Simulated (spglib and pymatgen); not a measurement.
**DyAl in Pbcm**

Space group Pbcm (No. 57); a = 5.810 Å, b = 11.385 Å, c = 5.598 Å, α = β = γ = 90.00°

| atom | site | symmetry | x | y | z |
|---|---|---|---|---|---|
| Dy | 4d | ..m | 0.0977 | 0.6673 | 0.2500 |
| Dy | 4d | ..m | 0.6626 | 0.4852 | 0.2500 |
| Al | 4c | 2.. | 0.4318 | 0.2500 | 0.0000 |
| Al | 4d | ..m | 0.1628 | 0.4013 | 0.2500 |

In the conventional cell, repeated periodically, the Al atom at (0.1628, 0.4013, 0.2500) of the first cell is removed; no atom relaxes.

Task: Which space group has the crystal after this change?

Result: Monoclinic, point group m (order 2, from 8), Pearson symbol mP15. (No energy is implied.) Sites in one of the equivalent settings:

Space group Pm (No. 6); a = 5.8102 Å, b = 5.5981 Å, c = 11.3848 Å, α = 90.00°, β = 90.00°, γ = 90.00°

```csv
atom,site,symmetry,x,y,z
Dy,1a,m,0.0977,0.0000,0.8327
Dy,1b,m,0.9023,0.5000,0.1673
Dy,1b,m,0.0977,0.5000,0.6673
Dy,1a,m,0.9023,0.0000,0.3327
Dy,1a,m,0.3374,0.0000,0.5148
Dy,1b,m,0.6626,0.5000,0.4852
Dy,1b,m,0.3374,0.5000,0.9852
Dy,1a,m,0.6626,0.0000,0.0148
Al,2c,1,0.4318,0.2500,0.2500
Al,2c,1,0.5682,0.7500,0.7500
Al,1a,m,0.8372,0.0000,0.5987
Al,1b,m,0.8372,0.5000,0.9013
Al,1a,m,0.1628,0.0000,0.0987
```

The structure is the DFT-relaxed one (GGA, GGA+U or r2SCAN) of Materials Project entry mp-433. (spglib and pymatgen; tolerance 0.01 Å.)
